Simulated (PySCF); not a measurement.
Gas-phase reaction: 2 SiH₂ + H₂O → H₂SiO + SiH₄

Energies from PySCF, thermal terms from the rigid-rotor harmonic-oscillator model, ideal gas at 1 bar. † marks an energy on the PBE0/def2-TZVP geometry and frequencies; other levels use their own. CCSD(T) freezes the core. 6-31G* has spherical d functions here. All species are closed-shell singlets. B3LYP is the form with VWN-RPA correlation. H₂SiO: computed as isolated molecules; such fragments, hydroxides, amides, oligomers or adducts are transient or little studied in the gas. CCSD(T) isn't extrapolated to the basis-set limit. Warning, large T1 diagnostic: H₂SiO (CCSD(T)/def2-SVP†).

| level | ΔH°(298 K), kJ |
|---|---|
| B3LYP/def2-TZVP† | (withheld) |
| CCSD(T)/def2-SVP† | -340 |
| HF/6-31G* | -334 |
| M06-2X/def2-TZVP† | (withheld) |
| PBE0/def2-TZVP | (withheld) |
| ωB97M-V/def2-TZVP† | -363 |

Complete the blanks.


- B3LYP/def2-TZVP†, ΔH°(298 K), kJ: -370
- M06-2X/def2-TZVP†, ΔH°(298 K), kJ: -362
- PBE0/def2-TZVP, ΔH°(298 K), kJ: -375
